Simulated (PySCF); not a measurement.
Precursor series Nb OH-NH2. Isolated molecules, 0 K electronic values unless said otherwise. One relaxed conformer stands for each flexible species; it need not be the lowest.

The HOMO from two functionals at the same geometries (PBE-D3(BJ)/def2-SVP), both in PySCF: PBE-D3(BJ)/def2-TZVP and TPSSh-D3(BJ)/def2-TZVP. 

| species | PBE-D3(BJ)/def2-TZVP (eV) | TPSSh-D3(BJ)/def2-TZVP (eV) |
|---|---|---|
| 0 of 5 OH replaced by NH2 ([Nb(OH)5]) | -6.93 | -7.68 |
| 1 of 5 OH replaced by NH2 | -5.95 | -6.60 |
| 3 of 5 OH replaced by NH2 | -4.97 | -5.58 |
| 5 of 5 OH replaced by NH2 ([Nb(NH2)5]) | -5.14 | -5.70 |

Over these rows, drawn at random from the members with no instability flagged (it was tested for open shells, ions and some series alone), PBE minus TPSSh-D3(BJ): mean +0.64 eV, from +0.56 eV to +0.75 eV.
